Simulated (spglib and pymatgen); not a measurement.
Space group Cmcm (No. 63); a = 4.052 Å, b = 13.175 Å, c = 9.177 Å, α = β = γ = 90.00°

| atom | site | symmetry | x | y | z |
|---|---|---|---|---|---|
| Sm | 4c | m2m | 0.0000 | 0.2424 | 0.2500 |
| Br | 8f | m.. | 0.0000 | 0.1492 | 0.5666 |
| Br | 4c | m2m | 0.0000 | 0.5878 | 0.2500 |

Task: Which reflections appear in the electron diffraction pattern down [100]?

Result: one of each Friedel pair, out to 0.45 1/Å (kinematic intensities, thin crystal, no double diffraction; above 0.5 % of the strongest):

```
hkl     g (1/Å)  d (Å)  I (%)
------  -------  -----  -----
020       0.152  6.588    100
021       0.187  5.352    1.8
0 2 -1    0.187  5.352    1.8
002       0.218  4.588     39
022       0.266  3.765     11
0 2 -2    0.266  3.765     11
040       0.304  3.294    6.8
041       0.323  3.100     13
0 4 -1    0.323  3.100     13
023       0.360  2.774    100
0 2 -3    0.360  2.774    100
042       0.374  2.676     48
0 4 -2    0.374  2.676     48
004       0.436  2.294     51
043       0.446  2.241    2.9
0 4 -3    0.446  2.241    2.9
```

Coordinates from mp-27976 of the Materials Project (computed, not measured). Analysis: spglib and pymatgen, 0.01 Å.
